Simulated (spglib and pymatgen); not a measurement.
**K₂NaYF₆ structure problem**

A powder of K2NaYF6 is cubic.

Simulated powder pattern, Cu Kα1, λ = 1.54056 Å (kinematic, ideal powder, no thermal factors, no anomalous dispersion; the 18 strongest lines at most, above 1 %, up to 2θ = 90°):

| 2θ (°) | I/Imax (%) |
|---|---|
| 17.21 | 44 |
| 19.90 | 25 |
| 28.29 | 100 |
| 33.30 | 22 |
| 34.83 | 11 |
| 40.43 | 73 |
| 44.24 | 8.4 |
| 45.45 | 12 |
| 50.07 | 39 |
| 53.34 | 9.1 |
| 58.51 | 42 |
| 61.47 | 8.8 |
| 62.44 | 5.4 |
| 66.24 | 17 |
| 73.53 | 13 |
| 80.55 | 19 |
| 83.14 | 5.0 |
| 87.43 | 5.8 |

Question: Assign Miller indices and find the cell.

Answer: With 1/d² = (h² + k² + l²)/a², the values of sin²θ stand in the ratios 3 : 4 : 8 : 11 : 12 : 16 : 19 : 20 : 24 : 27 : 32 : 35 : 36 : 40 : 48 : 56 : 59 : 64. Centring F, a = 8.917 Å, b = 8.917 Å, c = 8.917 Å, α = 90.00°, β = 90.00°, γ = 90.00°. Lines: 17.21° (111), 19.90° (200), 28.29° (220), 33.30° (311), 34.83° (222), 40.43° (400), 44.24° (331), 45.45° (420), 50.07° (422), 53.34° (511)+(333), 58.51° (440), 61.47° (531), 62.44° (442)+(600), 66.24° (620), 73.53° (444), 80.55° (642), 83.14° (731)+(553), 87.43° (800). The structure behind the pattern has space group Fm-3m (No. 225); the lines alone need not fix it.

The structure is the DFT-relaxed one (GGA, GGA+U or r2SCAN) of Materials Project entry mp-13799. By spglib and pymatgen, symprec 0.01 Å.
